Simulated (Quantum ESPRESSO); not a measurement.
Cs₂RbAsF₆, space group Fm-3m (No. 225):

```
Cs2RbAsF6
1.0
    0.00000     4.79497     4.79497
    4.79497     0.00000     4.79497
    4.79497     4.79497     0.00000
Cs Rb As F
2 1 1 6
Direct
  0.75000   0.75000   0.75000
  0.25000   0.25000   0.25000
  0.50000   0.50000   0.50000
  0.00000   0.00000   0.00000
  0.78293   0.21707   0.21707
  0.21707   0.78293   0.78293
  0.21707   0.78293   0.21707
  0.78293   0.21707   0.78293
  0.21707   0.21707   0.78293
  0.78293   0.78293   0.21707
```
Geometry: a computed entry of the Materials Project; it was not checked against measured cells. It is Cs2RbAsF6 in Fm-3m; whether this form has been observed was not checked. Stability against distortions was not tested.

```tsv
site	Wyckoff letter	site symmetry
Cs	c	-43m
Rb	b	m-3m
As	a	m-3m
F	e	4mm
```

Cores are frozen. Against all-electron runs on small test molecules, this scheme's |Vzz| missed by −6 to +4 % (−29 % in KF) on F.

Question: Where does symmetry force the field gradient to vanish or to be axial, and what does PBE PAW (JTH datasets; density from pw.x of a modified build of Quantum ESPRESSO, gradients reconstructed from it by a script) give?

Answer: 
| site | by symmetry | Vzz (a.u.) | η_Q |
|---|---|---|---|
| Cs | vanishes (cubic site) | 0 | – |
| Rb | vanishes (cubic site) | 0 | – |
| As | vanishes (cubic site) | 0 | – |
| F | axial, η = 0 (an axis of order 3 or more) | 0.726 | 0.00 |
